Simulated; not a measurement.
One composition, many first guesses: Al(Me)2(OH2). Multiplicity 2 throughout.

Atoms are numbered as in this geometry, which each start damages in one way:

```xyz
12

Al     0.4086     0.7318     0.5767
C      1.6944     0.0286    -0.8509
H      1.6646    -1.0633    -0.9663
H      2.7233     0.2632    -0.5517
H      1.5717     0.4502    -1.8569
C     -0.8054    -0.6279     1.5219
H     -1.1417    -1.4691     0.9001
H     -1.7112    -0.1694     1.9412
H     -0.2860    -1.0796     2.3729
O     -1.1128     1.0778    -0.7946
H     -1.0346     1.1379    -1.7518
H     -1.9707     0.7198    -0.5406
```
Charge 0, spin multiplicity 2.

Level of theory: PBE0-D3(BJ)/def2-TZVP, unrestricted.

|  | start | first stationary point | final structure | point group | ΔE (kcal/mol) |
|---|---|---|---|---|---|
| A | every atom displaced at random, sigma 0.30 A | minimum | same bonds | Cs | 0.0 |
| B | positions of C6 and O10 exchanged | minimum | lost C–H, C–H, C–H, O–H …; formed Al–H, C–H, C–H, H–O … (bonds: 2 Al–C, 1 Al–H, 1 Al–O, 5 C–H, 2 H–O) | C1 | 14.4 |
| C | bond Al1-C6 stretched by 0.9 A | minimum | same bonds | Cs | 0.0 |
| D | every atom displaced at random, sigma 0.10 A | minimum | same bonds | Cs | 0.0 |
| E | all coordinates scaled by 0.88 | minimum | same bonds | Cs | 0.0 |
| F | bond O10-H11 stretched by 0.5 A | minimum | same bonds | Cs | 0.0 |
| G | positions of C2 and O10 exchanged | minimum | lost C–H, C–H, C–H, O–H …; formed Al–H, C–H, C–H, H–O … (bonds: 2 Al–C, 1 Al–H, 1 Al–O, 5 C–H, 2 H–O) | C1 | 14.4 |
| H | all coordinates scaled by 1.25 | minimum | same bonds | Cs | 0.0 |

ΔE is the electronic energy of the final structure above the lowest one found. Bonds are judged by distance (1.2 times the sum of covalent radii, 1.32 for bridging hydrogen, 1.5 where pieces are held stiffly; atoms across a flat four-ring of two O, N, S or halogen bridges, and doubly bridged s-block atoms, are not joined). An optimiser finds the nearest stationary point, so a lower structure may exist.
